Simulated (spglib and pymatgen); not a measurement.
NdSiAg in P6₃/mmc

Space group P6₃/mmc (No. 194); a = b = 4.4236 Å, c = 7.9279 Å, α = β = 90.00°, γ = 120.00°

```json
[
 {"atom": "Nd", "site": "2a", "symmetry": "-3m.", "x": "0.0000", "y": "0.0000", "z": "0.0000"},
 {"atom": "Si", "site": "2d", "symmetry": "-6m2", "x": "0.6667", "y": "0.3333", "z": "0.2500"},
 {"atom": "Ag", "site": "2c", "symmetry": "-6m2", "x": "0.3333", "y": "0.6667", "z": "0.2500"}
]
```

Question: How many optical modes are there at Γ, of which symmetry, and which show in IR and Raman spectra?

Answer: Point group 6/mmm, 6 atoms in the primitive cell, 18 modes. Γ = 2B1g + 2E2g + 3A2u + B2u + 3E1u + E2u. Acoustic: A2u + E1u. IR active: 2A2u + 2E1u. Raman active: 2E2g. Silent: 2B1g + B2u + E2u. (Labels as in phonopy's character tables, standard setting.)

Question: Can this crystal be polar, piezoelectric or chiral, and how many independent tensor components has it?

Answer: 
| Property | Value |
|---|---|
| Point group | 6/mmm |
| Centre of inversion | yes |
| Chiral (Sohncke) group | no |
| Spontaneous polarisation | forbidden |
| Dielectric tensor | 2 independent; non-zero ε11, ε22, ε33 |
| Piezoelectric tensor | all zero |
| Elastic tensor | 5 independent; non-zero C11, C12, C13, C22, C23, C33, C44, C55, C66 |

(Cartesian frame: a along x, b in the xy plane; Voigt indices.)

Structure: Materials Project mp-37949, relaxed with DFT. Worked out with spglib and pymatgen to 0.01 Å.
